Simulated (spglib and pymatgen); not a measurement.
Simulated powder pattern, Fe Kα, λ = 1.93735 Å (kinematic, ideal powder, no thermal factors, no anomalous dispersion; the 14 strongest lines at most, above 1 %, up to 2θ = 90°):

| 2θ (°) | I/Imax (%) |
|---|---|
| 23.25 | 20 |
| 33.11 | 17 |
| 40.85 | 100 |
| 47.53 | 50 |
| 53.56 | 9.6 |
| 59.15 | 7.3 |
| 69.48 | 34 |
| 74.38 | 4.8 |
| 79.16 | 3.3 |
| 83.86 | 42 |
| 88.53 | 13 |

**Question.** Pick the candidate that matches the pattern.
(A) GdTl, Pm-3m (No. 221), a = b = c = 3.8136 Å, α = β = γ = 90.00°
(B) GdDy, P-6m2 (No. 187), a = b = 3.6102 Å, c = 5.8919 Å, α = β = 90.00°, γ = 120.00°
(C) GdAl, Cmcm (No. 63), a = 9.1695 Å, b = 7.4788 Å, c = 5.5901 Å, α = β = γ = 90.00°
(D) Gd3Al, Pm-3m (No. 221), a = b = c = 4.8077 Å, α = β = γ = 90.00°

**Answer.** D, Gd3Al, Pm-3m (No. 221), a = b = c = 4.8077 Å, α = β = γ = 90.00°

Other candidates: GdTl, DFT-relaxed, Materials Project mp-19966; GdDy, DFT-relaxed, Materials Project mp-1224750; GdAl, DFT-relaxed, Materials Project mp-1078585.

Structure: Materials Project mp-1184417, relaxed with DFT. Analysis: spglib and pymatgen, 0.01 Å.
